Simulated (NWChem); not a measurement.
Two isomers of C$_{4}$H$_{4}$OS, each optimised at PBE0/def2-SVP with NWChem. Flexible species stand in one conformer each, which need not be the lowest. 

A: C=C1CC(=O)S1
B: C=C1SCC1=O

Question: Which is lower in energy, by how much, and how do their other properties compare?

Answer: A is lower by 8.2 kcal/mol in electronic energy; with zero-point energies, B − A = 8.0 kcal/mol.
```json
[
 {"": "highest occupied level (eV)", "A": "-6.99", "B": "-6.70"},
 {"": "orbital gap (eV)", "A": "6.32", "B": "4.76"},
 {"": "dipole (D)", "A": "2.79", "B": "1.20"},
 {"": "highest harmonic frequency (cm⁻¹)", "A": "3280", "B": "3287"},
 {"": "zero-point energy (kcal/mol)", "A": "44.0", "B": "43.9"}
]
```
